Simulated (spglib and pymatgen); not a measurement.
B₄C: trigonal, a = 5.6335 Å, b = 5.6335 Å, c = 12.0775 Å, α = 90.00°, β = 90.00°, γ = 120.00°.

Problem. Compute d for (3 -2 1) and (123) and their interplanar angle.

Solution. d(3 -2 1) = 1.823 Å, d(123) = 1.676 Å, angle between normals 79.0°; both lie in the zone [-1 -1 1].

Problem. Give the spacings of the planes (3 -2 2) and (322) and the angle between them.

Solution. d(3 -2 2) = 1.764 Å, d(322) = 1.101 Å, angle between normals 62.6°; both lie in the zone [-2 0 3].

Problem. Give the spacings of the planes (-2 0 3) and (100) and the angle between them.

Solution. d(-2 0 3) = 2.086 Å, d(100) = 4.879 Å, angle between normals 148.8°; both lie in the zone [010].

The structure is the DFT-relaxed one (GGA, GGA+U or r2SCAN) of Materials Project entry mp-696746. By spglib and pymatgen, symprec 0.01 Å.
